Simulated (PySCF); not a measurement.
Gas-phase reaction: GeH₂F₂ → GeH₂ + 2 F

Energies from PySCF (xtb for GFN2), thermal terms from the rigid-rotor harmonic-oscillator model, ideal gas at 1 bar. † marks an energy on the PBE0/def2-TZVP geometry and frequencies; other levels use their own. CCSD(T) freezes the core. 6-31G* has spherical d functions here. Open shells (unrestricted): F (multiplicity 2, electronic degeneracy 6); the rest are closed-shell singlets. GFN2 has no spin-polarisation term. Spin-orbit splitting is ignored; it lowers the true energy and changes the entropy of F. B3LYP is the form with VWN-RPA correlation. Ge: all electrons, no relativistic terms. GeH₂F₂, GeH₂: computed as isolated molecules; such fragments, hydroxides, amides, oligomers or adducts are transient or little studied in the gas. CCSD(T) isn't extrapolated to the basis-set limit; its ΔH°(298 K) is 907.8 kJ in def2-SVP and 958.8 kJ in def2-TZVPP. The harmonic model lacks anharmonicity and excited electronic states, which grow with temperature; levels with a mode under 35 cm⁻¹ are left out.

ΔH° and ΔS° at 298 K: B3LYP/6-31G* 927 kJ, 264 J/K; CCSD(T)/def2-SVP† 908 kJ, 264 J/K; GFN2-xTB 869 kJ, 256 J/K; HF/def2-TZVP† 710 kJ, 264 J/K; PBE/def2-SVP 994 kJ, 263 J/K; PBE/def2-TZVP† 989 kJ, 264 J/K.

With the heat capacities included, give log10 K (1 bar) at 600, 800, 1600, 2000, 2500 K from B3LYP/6-31G*, CCSD(T)/def2-SVP†, GFN2-xTB, HF/def2-TZVP†, PBE/def2-SVP, PBE/def2-TZVP†.


```json
[
 {"T (K)": "600", "B3LYP/6-31G*": "-66.8", "CCSD(T)/def2-SVP†": "-65.1", "GFN2-xTB": "-62.2", "HF/def2-TZVP†": "-47.9", "PBE/def2-SVP": "-72.7", "PBE/def2-TZVP†": "-72.2"},
 {"T (K)": "800", "B3LYP/6-31G*": "-46.6", "CCSD(T)/def2-SVP†": "-45.3", "GFN2-xTB": "-43.3", "HF/def2-TZVP†": "-32.4", "PBE/def2-SVP": "-51.0", "PBE/def2-TZVP†": "-50.6"},
 {"T (K)": "1600", "B3LYP/6-31G*": "-16.3", "CCSD(T)/def2-SVP†": "-15.7", "GFN2-xTB": "-15.0", "HF/def2-TZVP†": "-9.2", "PBE/def2-SVP": "-18.6", "PBE/def2-TZVP†": "-18.3"},
 {"T (K)": "2000", "B3LYP/6-31G*": "-10.2", "CCSD(T)/def2-SVP†": "-9.8", "GFN2-xTB": "-9.4", "HF/def2-TZVP†": "-4.6", "PBE/def2-SVP": "-12.1", "PBE/def2-TZVP†": "-11.9"},
 {"T (K)": "2500", "B3LYP/6-31G*": "-5.4", "CCSD(T)/def2-SVP†": "-5.0", "GFN2-xTB": "-4.9", "HF/def2-TZVP†": "-0.9", "PBE/def2-SVP": "-6.9", "PBE/def2-TZVP†": "-6.7"}
]
```
